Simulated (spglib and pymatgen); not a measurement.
Lu(CuO2)2: a form to analyse

Lu(CuO$_{2}$)$_{2}$: tetragonal, a = 5.5382 Å, b = 5.5382 Å, c = 9.4576 Å, α = 90.00°, β = 90.00°, γ = 90.00°.

Give the spacings of the planes (1 1 -2) and (-2 2 1) and the angle between them.

d(1 1 -2) = 3.016 Å, d(-2 2 1) = 1.917 Å, angle between normals 97.4°; both lie in the zone [534].

Give the spacings of the planes (3 -1 0) and (1 -1 3) and the angle between them.

d(3 -1 0) = 1.751 Å, d(1 -1 3) = 2.456 Å, angle between normals 55.9°; both lie in the zone [-3 -9 -2].

Give the spacings of the planes (0 -1 1) and (2 -1 3) and the angle between them.

d(0 -1 1) = 4.779 Å, d(2 -1 3) = 1.948 Å, angle between normals 52.0°; both lie in the zone [-1 1 1].

Coordinates from mp-754674 of the Materials Project (computed, not measured). Analysis: spglib and pymatgen, 0.01 Å.
